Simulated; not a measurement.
Job for the program: R-wB97X-V/def2-TZVPPD on CH2F2 (SMILES FCF) with ghost functions. Files ending in .json are basis or fitting sets from the Basis Set Exchange.

Input for the program:
```yaml
crystal:
  periodic: [false, false, false]
  atoms:
    - {symbol: F, position_ang: [0.56775297, 0.65024915, 2.96291849]}
    - {symbol: C, position_ang: [-0.46301532, 0.03809762, 3.61550871]}
    - {symbol: F, position_ang: [-0.13522480, -1.27132952, 3.79942379]}
    - {symbol: H, position_ang: [-1.35115444, 0.09172905, 2.98564935]}
    - {symbol: H, position_ang: [-0.58303914, 0.50979798, 4.59196060]}
basis:
  gaussian:
    orbitals: def2-TZVPPD.json
    ghost_atoms:
      - {symbol: P, position_ang: [-0.48406580, -0.46316759, 0.00167095]}
      - {symbol: H, position_ang: [0.54724184, -1.35074900, 0.39516458]}
      - {symbol: H, position_ang: [-0.61490436, -1.03029662, -1.29180492]}
      - {symbol: H, position_ang: [0.41494728, 0.54533969, -0.42539514]}
hamiltonian:
  xc: {name: wB97X-V}
scf: {lower_state_search: off}
```

The log:

```
WARN dft: RAYON_NUM_THREADS=1 ignored (pool sized by the plan → 1); use --threads N
Functional definition: wB97X-V
these checks for a lower state are left out or cut short: stability, starts, cluster_reference, orbital_swaps, neighbouring_geometries, increment
integrals: 0.21 GiB planned
1153 factors; their error is unknown
integrals: 0.25 GiB planned
341 factors; integrals over basis functions are off by at most 4.0e-5 eV
mean field: 1.60 GiB planned
mean field evaluation 1: about -6502.6527 eV, gradient 3.0e1 eV
mean field evaluation 2: about -6502.7330 eV, gradient 3.2e1 eV
mean field evaluation 4: about -6503.9429 eV, gradient 4.5e-1 eV
mean field evaluation 8: about -6503.9454 eV, gradient 4.3e-1 eV
mean field evaluation 16: about -6503.9456 eV, gradient 4.6e-6 eV
mean field -6503.94561824 eV, -239.0155929375 hartree, gradient 4.6e-6 eV, S^2 0.000000; 0 other end points of the search recorded, 0 dependent functions left out
reference -6503.94561604 eV, -239.0155928568 hartree; 13, 13 occupied and 237, 237 virtual orbitals, 1153 factors
Total energy: -6503.94561604 eV, -239.0155928568 hartree
Checks for a lower state left out: stability, starts, cluster_reference, orbital_swaps, neighbouring_geometries, increment
```

Self-consistency was reached.

Cost: roughly 6 core-seconds.
